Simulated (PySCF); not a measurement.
C3H6O2, SMILES O=CCCO, GFN2-xTB optimised geometry.

```
11

O      2.27     0.50     0.01
C      1.57    -0.47     0.00
C      0.07    -0.47     0.00
C     -0.52     0.94     0.00
O     -1.92     0.94    -0.06
H      2.01    -1.49    -0.01
H     -0.26    -1.03     0.88
H     -0.27    -1.02    -0.88
H     -0.16     1.49     0.88
H     -0.18     1.48    -0.89
H     -2.27     0.53     0.74
```

Density from PBE0/def2-TZVP in PySCF at that geometry.

Minimum of the electron density along straight lines between bonded atoms, close to the bond critical point (lines longer than 1.1 times the sum of covalent radii, or with two minima, are not listed):

| bond | length / Å | ρ at the minimum / e bohr⁻³ | ∇²ρ there / e bohr⁻⁵ | position (fraction from the first atom) |
|---|---|---|---|---|
| O1–C2 | 1.197 | 0.431 | 0.11 | 0.67 |
| C2–C3 | 1.500 | 0.266 | -0.71 | 0.51 |
| C3–C4 | 1.532 | 0.248 | -0.63 | 0.51 |
| C4–O5 | 1.406 | 0.267 | -0.59 | 0.35 |
| C2–H6 | 1.109 | 0.279 | -0.98 | 0.65 |
| C3–H7 | 1.095 | 0.273 | -0.92 | 0.64 |
| C3–H8 | 1.094 | 0.275 | -0.93 | 0.64 |
| C4–H9 | 1.098 | 0.283 | -0.99 | 0.65 |
| C4–H10 | 1.092 | 0.288 | -1.03 | 0.65 |
| O5–H11 | 0.964 | 0.362 | -2.43 | 0.80 |
